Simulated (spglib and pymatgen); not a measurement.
A powder of Ca(NiAs)2 is tetragonal.

Simulated powder pattern, Cu Kα, λ = 1.54184 Å (kinematic, ideal powder, no thermal factors, no anomalous dispersion; the 18 strongest lines at most, above 1 %, up to 2θ = 90°):

```json
[
 {"2θ (°)": "17.84", "I/Imax (%)": "51"},
 {"2θ (°)": "23.69", "I/Imax (%)": "38"},
 {"2θ (°)": "31.18", "I/Imax (%)": "11"},
 {"2θ (°)": "34.95", "I/Imax (%)": "100"},
 {"2θ (°)": "36.15", "I/Imax (%)": "84"},
 {"2θ (°)": "44.67", "I/Imax (%)": "96"},
 {"2θ (°)": "48.45", "I/Imax (%)": "83"},
 {"2θ (°)": "48.47", "I/Imax (%)": "15"},
 {"2θ (°)": "51.14", "I/Imax (%)": "18"},
 {"2θ (°)": "51.18", "I/Imax (%)": "10.0"},
 {"2θ (°)": "57.94", "I/Imax (%)": "44"},
 {"2θ (°)": "64.98", "I/Imax (%)": "25"},
 {"2θ (°)": "65.02", "I/Imax (%)": "30"},
 {"2θ (°)": "70.21", "I/Imax (%)": "13"},
 {"2θ (°)": "76.00", "I/Imax (%)": "9.6"},
 {"2θ (°)": "76.64", "I/Imax (%)": "8.4"},
 {"2θ (°)": "76.72", "I/Imax (%)": "15"},
 {"2θ (°)": "85.09", "I/Imax (%)": "31"}
]
```

Index the lines and give the lattice centring and cell parameters.

Centring I, a = 4.057 Å, b = 4.057 Å, c = 9.946 Å, α = 90.00°, β = 90.00°, γ = 90.00°. Lines: 17.84° (002), 23.69° (101), 31.18° (110), 34.95° (103), 36.15° (112), 44.67° (200), 48.45° (114), 48.47° (202), 51.14° (105), 51.18° (211), 57.94° (213), 64.98° (116), 65.02° (220), 70.21° (215), 76.00° (303), 76.64° (008), 76.72° (312), 85.09° (314). The structure behind the pattern has space group I4/mmm (No. 139); the lines alone need not fix it.

Coordinates from mp-4744 of the Materials Project (computed, not measured). By spglib and pymatgen, symprec 0.01 Å.
